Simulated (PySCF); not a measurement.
Gas-phase reaction: 2 GeH₄ + GeF₂ ⇌ GeH₂F₂ + Ge₂H₆

Computed with PySCF and rigid-rotor harmonic-oscillator thermochemistry at 1 bar. † marks an energy on the PBE0/def2-TZVP geometry and frequencies; other levels use their own. 6-31G* has spherical d functions here. All species are closed-shell singlets. B3LYP is the form with VWN-RPA correlation. Ge: all electrons, no relativistic terms. GeH₂F₂: computed as isolated molecules; such fragments, hydroxides, amides, oligomers or adducts are transient or little studied in the gas. The harmonic model lacks anharmonicity and excited electronic states, which grow with temperature; levels with a mode under 35 cm⁻¹ are left out. Internal rotation in Ge₂H₆ is treated as a harmonic vibration of one conformer, which makes the entropy rough.

ΔH° and ΔS° at 298 K: B3LYP/6-31G* -24 kJ, -128 J/K; HF/6-31G* -53 kJ, -131 J/K; M06-2X/def2-TZVP† -63 kJ, -128 J/K; PBE/def2-SVP -43 kJ, -127 J/K; PBE/def2-TZVP† -38 kJ, -128 J/K.

With the heat capacities included, give log10 K (1 bar) at 600, 800, 1000, 1600, 2500 K from B3LYP/6-31G*, HF/6-31G*, M06-2X/def2-TZVP†, PBE/def2-SVP, PBE/def2-TZVP†.


| T (K) | B3LYP/6-31G* | HF/6-31G* | M06-2X/def2-TZVP† | PBE/def2-SVP | PBE/def2-TZVP† |
|---|---|---|---|---|---|
| 600 | -4.5 | -2.1 | -1.1 | -2.8 | -3.3 |
| 800 | -4.9 | -3.2 | -2.3 | -3.6 | -4.0 |
| 1000 | -5.1 | -3.8 | -3.0 | -4.1 | -4.4 |
| 1600 | -5.3 | -4.5 | -4.0 | -4.6 | -4.8 |
| 2500 | -5.3 | -4.8 | -4.4 | -4.8 | -5.0 |
